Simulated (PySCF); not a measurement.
H₂I₂Si, charge -1, multiplicity 2. Atoms are numbered in the order given.

```xyz
5

Si     0.0000     0.0000     0.4384
I      2.6696     0.0000    -0.0833
I     -2.6696     0.0000    -0.0833
H      0.0000    -1.1975     1.3465
H      0.0000     1.1975     1.3465
```
Charge -1, spin multiplicity 2.

Geometry: PBE0-D3(BJ)/def2-SVPD. The spin state was assumed, not searched. The isomer is the one that the SMILES or the coordinates give; other isomers of the formula were not compared. The def2 effective core potentials stand for the cores of I; spin–orbit coupling is left out.

These are M06-2X/def2-TZVPD in PySCF values and carry that method's errors.

Mulliken values depend strongly on the basis, most of all with diffuse functions as here. ESP charges are fitted to the potential on shells at 1.4 to 2.0 van der Waals radii. Atomic charges (e):

| atom | ESP fit | Mulliken | Mulliken spin |
|---|---|---|---|
| Si1 | 0.25 | 0.16 | 0.63 |
| I2 | -0.55 | -0.54 | 0.14 |
| I3 | -0.55 | -0.54 | 0.14 |
| H4 | -0.07 | -0.04 | 0.04 |
| H5 | -0.07 | -0.04 | 0.04 |
